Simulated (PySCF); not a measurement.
Gas-phase reaction: 2 InCl₂ + 3 InI → InI₃ + 4 InCl

Method: PySCF energies plus ideal-gas RRHO corrections (1 bar). † marks an energy on the PBE0/def2-TZVP geometry and frequencies; other levels use their own. CCSD(T) freezes the core. Open shells (unrestricted): InCl₂ (multiplicity 2); the rest are closed-shell singlets. I, In: scalar-relativistic def2 core potential, no spin-orbit coupling. InCl₂: computed as isolated molecules; such fragments, hydroxides, amides, oligomers or adducts are transient or little studied in the gas. CCSD(T) isn't extrapolated to the basis-set limit; its ΔH°(298 K) is -186.3 kJ in def2-SVP and -214.5 kJ in def2-TZVPP. The harmonic model lacks anharmonicity and excited electronic states, which grow with temperature; levels with a mode under 35 cm⁻¹ are left out. Soft modes under 120 cm⁻¹ make the harmonic entropy rough for InCl₂, InI₃.

ΔH° and ΔS° at 298 K: BLYP/def2-TZVP† -187 kJ, -39 J/K; CCSD(T)/def2-TZVPP† -215 kJ, -39 J/K; HF/def2-TZVP† -139 kJ, -39 J/K; PBE0/def2-SVP† -178 kJ, -39 J/K; PBE0/def2-TZVP -187 kJ, -39 J/K.

With the heat capacities included, give log10 K (1 bar) at 600, 800, 1600, 1800, 2500 K from BLYP/def2-TZVP†, CCSD(T)/def2-TZVPP†, HF/def2-TZVP†, PBE0/def2-SVP†, PBE0/def2-TZVP.


```json
[
 {"T (K)": "600", "BLYP/def2-TZVP†": "14.3", "CCSD(T)/def2-TZVPP†": "16.7", "HF/def2-TZVP†": "10.2", "PBE0/def2-SVP†": "13.6", "PBE0/def2-TZVP": "14.4"},
 {"T (K)": "800", "BLYP/def2-TZVP†": "10.3", "CCSD(T)/def2-TZVPP†": "12.1", "HF/def2-TZVP†": "7.2", "PBE0/def2-SVP†": "9.7", "PBE0/def2-TZVP": "10.3"},
 {"T (K)": "1600", "BLYP/def2-TZVP†": "4.3", "CCSD(T)/def2-TZVPP†": "5.2", "HF/def2-TZVP†": "2.7", "PBE0/def2-SVP†": "4.0", "PBE0/def2-TZVP": "4.3"},
 {"T (K)": "1800", "BLYP/def2-TZVP†": "3.6", "CCSD(T)/def2-TZVPP†": "4.4", "HF/def2-TZVP†": "2.2", "PBE0/def2-SVP†": "3.4", "PBE0/def2-TZVP": "3.6"},
 {"T (K)": "2500", "BLYP/def2-TZVP†": "2.2", "CCSD(T)/def2-TZVPP†": "2.7", "HF/def2-TZVP†": "1.2", "PBE0/def2-SVP†": "2.0", "PBE0/def2-TZVP": "2.2"}
]
```
